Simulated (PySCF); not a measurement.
Gas-phase reaction: 2 SiH₂Cl + 2 Cl₂ = 2 SiHCl₃ + H₂

Energies from PySCF (xtb for GFN2), thermal terms from the rigid-rotor harmonic-oscillator model, ideal gas at 1 bar. † marks an energy on the PBE0/def2-TZVP geometry and frequencies; other levels use their own. CCSD(T) freezes the core. 6-31G* has spherical d functions here. Open shells (unrestricted): SiH₂Cl (multiplicity 2); the rest are closed-shell singlets. GFN2 has no spin-polarisation term. SiH₂Cl: computed as isolated molecules; such fragments, hydroxides, amides, oligomers or adducts are transient or little studied in the gas. CCSD(T) isn't extrapolated to the basis-set limit; its ΔH°(298 K) is -1017.0 kJ in def2-SVP and -1029.5 kJ in def2-TZVPP. The harmonic model lacks anharmonicity and excited electronic states, which grow with temperature; levels with a mode under 35 cm⁻¹ are left out.

ΔH° and ΔS° at 298 K: BLYP/def2-TZVP† -928 kJ, -211 J/K; CCSD(T)/def2-SVP† -1017 kJ, -211 J/K; GFN2-xTB -786 kJ, -201 J/K; HF/6-31G* -959 kJ, -215 J/K.

Task: With the heat capacities included, give log10 K (1 bar) at 800, 1000, 1200, 1400, 1600 K from BLYP/def2-TZVP†, CCSD(T)/def2-SVP†, GFN2-xTB, HF/6-31G*.

Result: 
| T (K) | BLYP/def2-TZVP† | CCSD(T)/def2-SVP† | GFN2-xTB | HF/6-31G* |
|---|---|---|---|---|
| 800 | 50.0 | 55.8 | 41.2 | 51.7 |
| 1000 | 38.0 | 42.6 | 31.1 | 39.3 |
| 1200 | 30.0 | 33.9 | 24.4 | 31.1 |
| 1400 | 24.3 | 27.6 | 19.6 | 25.2 |
| 1600 | 20.1 | 23.0 | 16.0 | 20.9 |
